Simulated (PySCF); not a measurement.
Gas-phase reaction: GeHCl + HCl + GeH₄ ⇌ 2 GeH₃Cl

Energies from PySCF, thermal terms from the rigid-rotor harmonic-oscillator model, ideal gas at 1 bar. † marks an energy on the PBE0/def2-TZVP geometry and frequencies; other levels use their own. MP2 freezes the core. All species are closed-shell singlets. Ge: all electrons, no relativistic terms. GeHCl: computed as isolated molecules; such fragments, hydroxides, amides, oligomers or adducts are transient or little studied in the gas. MP2 isn't extrapolated to the basis-set limit.

LDA/def2-TZVP† gives ΔH°(298 K) = -188 kJ.

### Question
What do MP2/def2-TZVPP†, PBE/def2-TZVP†, PBE/def2-SVP give?

### Answer
MP2/def2-TZVPP†: -194 kJ; PBE/def2-TZVP†: -157 kJ; PBE/def2-SVP: -162 kJ. For scale, ΔH°(298 K) is -188 kJ at this level, -169 kJ at ωB97M-V/def2-TZVP†, and runs from -194 to -116 kJ over the 20 levels computed.
